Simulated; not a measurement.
A self-consistent single point of a (100) slab of TiC (cut from a parent of space group no. 225; 8 atoms in the cell) with the unnamed code.

Method: PBE (plane waves, PAW; the unnamed code).

The change in words: vacuum of 3 angstrom (first run: 14 Å). Reference geometry:
```yaml
crystal:
  lattice:
    - [3.05259, 0.00000, 0.00000]
    - [-3.05259, 3.05259, 0.00000]
    - [0.00000, 0.00000, 20.47550]
  atoms:
    - { symbol: C, position: [0.00000, 0.00000, 0.34187] }
    - { symbol: C, position: [0.00000, 0.50000, 0.44729] }
    - { symbol: C, position: [0.00000, 0.00000, 0.55271] }
    - { symbol: C, position: [0.00000, 0.50000, 0.65813] }
    - { symbol: Ti, position: [0.00000, 0.00000, 0.44729] }
    - { symbol: Ti, position: [0.00000, 0.50000, 0.34187] }
    - { symbol: Ti, position: [0.00000, 0.00000, 0.65813] }
    - { symbol: Ti, position: [0.00000, 0.50000, 0.55271] }
```

Reference input (self-consistent single point, DFT, PBE, plane waves, default PAW files): basis.ecutwfc = 420 eV; kpoints.mp_grid.grid = 12 12 1; hamiltonian.xc = pbe; hamiltonian.pseudopotentials = {kind: paw} (the program's default PAW files); scf.occupations.method = fermi_dirac; scf.occupations.width = 0.1 eV. This run's input differs from it in these lines:

Input for the unnamed code:
```diff
@@ -5,12 +5,12 @@
     - [-3.05258700, 3.05258700, 0.00000000]
-    - [0.00000000, 0.00000000, 20.47549800]
+    - [0.00000000, 0.00000000, 9.47549900]
   atoms:
-    - { symbol: C, position: [0.00000000, 0.00000000, 0.34187200] }
-    - { symbol: C, position: [0.00000000, 0.50000000, 0.44729100] }
-    - { symbol: C, position: [0.00000000, 0.00000000, 0.55270900] }
-    - { symbol: C, position: [0.00000000, 0.50000000, 0.65812800] }
-    - { symbol: Ti, position: [0.00000000, 0.00000000, 0.44729100] }
-    - { symbol: Ti, position: [0.00000000, 0.50000000, 0.34187200] }
-    - { symbol: Ti, position: [0.00000000, 0.00000000, 0.65812800] }
-    - { symbol: Ti, position: [0.00000000, 0.50000000, 0.55270900] }
+    - { symbol: C, position: [0.00000000, 0.00000000, 0.15830300] }
+    - { symbol: C, position: [0.00000000, 0.50000000, 0.38610200] }
+    - { symbol: C, position: [0.00000000, 0.00000000, 0.61389800] }
+    - { symbol: C, position: [0.00000000, 0.50000000, 0.84169700] }
+    - { symbol: Ti, position: [0.00000000, 0.00000000, 0.38610200] }
+    - { symbol: Ti, position: [0.00000000, 0.50000000, 0.15830300] }
+    - { symbol: Ti, position: [0.00000000, 0.00000000, 0.84169700] }
+    - { symbol: Ti, position: [0.00000000, 0.50000000, 0.61389800] }
 basis:
```

The program printed (abridged):

```
SCF iter   1: F=—  HF=-11007.745338 eV  |F-HF|=—  |Δ(HF+E_count)|=         —  Δρ=6.76e-3  dr2=4.16e-2  ethr=1.77e-3  ⟨swp⟩=4.0  Hψ=4138  notcnv=0
all-band conjugate gradients solve this SCF's bands
preconditioner: auto → Kerker (q_TF=auto, 2.586 Å⁻¹)
SCF iter   2: F=—  HF=-11007.738480 eV  |F-HF|=—  |Δ(HF+E_count)|=   6.86e-3  Δρ=3.36e-3  dr2=1.24e-2  ethr=6.51e-5  ⟨swp⟩=1.6  Hψ=1378  notcnv=0
   [... lines left out ...]
SCF iter   5: F=—  HF=-11007.735505 eV  |F-HF|=—  |Δ(HF+E_count)|=   5.91e-5  Δρ=1.40e-4  dr2=7.11e-5  ethr=8.33e-7  ⟨swp⟩=2.1  Hψ=1361  notcnv=0
SCF iter   6: F=—  HF=-11007.735541 eV  |F-HF|=—  |Δ(HF+E_count)|=   3.66e-5  Δρ=4.39e-5  dr2=3.48e-6  ethr=1.11e-7  ⟨swp⟩=2.1  Hψ=1379  notcnv=0
SCF iter   7: F=—  HF=-11007.735541 eV  |F-HF|=—  |Δ(HF+E_count)|=   5.81e-8  Δρ=1.22e-5  dr2=2.91e-7  ethr=5.44e-9  ⟨swp⟩=2.3  Hψ=1626  notcnv=0
SCF iter   8: F=-11007.735541 eV  HF=-11007.735541 eV  |F-HF|=1.01e-9  |Δ(HF+E_count)|=   4.22e-9  Δρ=3.02e-6  dr2=9.24e-9  ethr=1.56e-10  ⟨swp⟩=4.9  Hψ=3698  notcnv=0
SCF 1 converged in 8 iterations: F = -11007.735541 eV  dr2 = 9.24e-9
Free energy (F): -11007.735541 eV
Internal energy: -11007.678556 eV  (E = F + TS)
E sigma→0 (E₀):  -11007.707048 eV
Entropy (-TS):   -0.056986 eV (-7.123 meV/atom)
Fermi energy:    13.207114 eV
--- Forces (eV/Å), atoms counted from 1 ---
  atom   1  C      0.00000000     0.00000000    -1.19430689
  atom   2  C      0.00000000     0.00000000    -0.39350993
  atom   3  C      0.00000000     0.00000000     0.39350993
  atom   4  C      0.00000000     0.00000000     1.19430689
  atom   5  Ti     0.00000000     0.00000000     0.16688135
  atom   6  Ti     0.00000000     0.00000000     0.06038666
  atom   7  Ti     0.00000000     0.00000000    -0.06038666
  atom   8  Ti     0.00000000     0.00000000    -0.16688135
--- Stress (GPa, compression-positive) ---
       -3.308141       0.000000       0.000000
        0.000000      -3.308141       0.000000
        0.000000       0.000000      -7.862168
  P = ⅓ Tr σ = -4.8261 GPa (-48.261 kbar)
  The stress holds the Pulay correction. Without it, at fixed plane waves, as pw.x and ABINIT print it: P = -5.0728 GPa
```

The run converged in 8 iterations. Against the reference run the free energy falls by 86.6 meV/atom and the largest force goes from 1.342 to 1.194 eV/Å.

The starting cell has typed, rounded lattice constants, without a prior relaxation at this level. The slab is cut from that crystal, and its faces are unrelaxed. Its lattice was rescaled by up to half a per cent. Spin polarisation is off. Forces in this geometry exceed 1 eV/Å.
